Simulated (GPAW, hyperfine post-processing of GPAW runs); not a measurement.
# Reading the 7Li spectrum of Li2CoO3

Calculated values: DFT, revPBE+U, plane-wave PAW, GPAW setups, collinear spin, scalar-relativistic (GPAW), contact and point-dipole shifts scaled to 320 K with Θ = 0 K (a pure Curie law); spin-only moments, above the ordering temperature.

```
Co O Li
1.0
     4.91131    0.00000    0.00000
    -2.21389    4.48450    0.00000
    -1.16046   -1.69729    4.77113
Co O Li
2 6 4
Direct
  0.67060 0.82889 0.50050
  0.32940 0.17111 0.49950
  0.91233 0.05686 0.28059
  0.55792 0.42277 0.28174
  0.44208 0.57724 0.71826
  0.08767 0.94314 0.71941
  0.27776 0.78365 0.27069
  0.72224 0.21635 0.72932
  0.16411 0.34180 0.99291
  0.83590 0.65821 0.00709
  0.00000 0.50000 0.50000
  0.50000 0.00000 0.00000
```

7Li MAS at 11.7 T (193.6 MHz), 20 kHz, 320 K; contact and dipolar shift alone, no orbital or quadrupolar part; lines under 1.5 % of the strongest are left out. Lines of the NMR spectrum (strongest = 100):

```tsv
position (ppm)	intensity
-265.8	2.5
-162.5	11
-59.2	45
44.1	44
147.4	27
250.7	16
255.4	2.5
294.3	3.5
354.0	4.3
358.7	17
397.6	9.0
462.0	100
500.9	23
565.3	96
604.2	13
668.6	41
707.5	26
771.9	35
810.8	51
875.2	7.8
914.1	20
978.5	2.0
1017.4	3.4
```

Q: Find the isotropic shifts among the lines and assign them to the Li sites.

Sidebands are spaced by 103 ppm (the spinning rate over the resonance of 193.6 MHz). An isotropic line need not be the tallest: it is the area-weighted centre of its own family of sidebands, and the one that stays put when the rate is changed. Isotropic shifts: 565 ppm for atom 9 and the 1 atom equivalent to it (8 Co through links of 87 to 94° (6), 96° (2) and 171 to 174° (4)), reduced anisotropy 292 ppm; 707 ppm for atom 11 (6 Co through links of 89 to 96° (12)), reduced anisotropy -393 ppm; 44 ppm for atom 12 (8 Co through links of 91 to 94° (8) and 168° (4)), reduced anisotropy 291 ppm. The families' total areas stand as 2:1:1; where areas are equal the match rests on the calculation.

Measured cost of this study's runs, whether or not they are used above (GPAW, Li2CoO3, 12 atoms), all on 4 MPI ranks of Arm Neoverse V1, shared host:

| run | level | k-mesh | cutoff | runs | wall time |
| --- | --- | --- | --- | --- | --- |
| SCF | revPBE+U, spin-polarised | 5×5×4 | 500 eV | 5 | 4.1 to 6.6 min each |
| relaxation | revPBE+U, spin-polarised | 4×4×4 | 500 eV | 1 | 29 min |
| SCF | LDA+U, spin-polarised | 5×5×4 | 500 eV | 1 | 5.4 min |
| SCF | revPBE+U, spin-polarised | 5×5×4 | 650 eV | 1 | 5.9 min |

[Logs are printed without paths, hosts, clocks, repeated set-up lines and the standing remarks that a program may print on its own settings, such as how far it seeks lower states.]

[Hosts, paths, dates, database ids (printed as entryN), source tags and the programs' standing remarks are cut or masked in the printed files.]
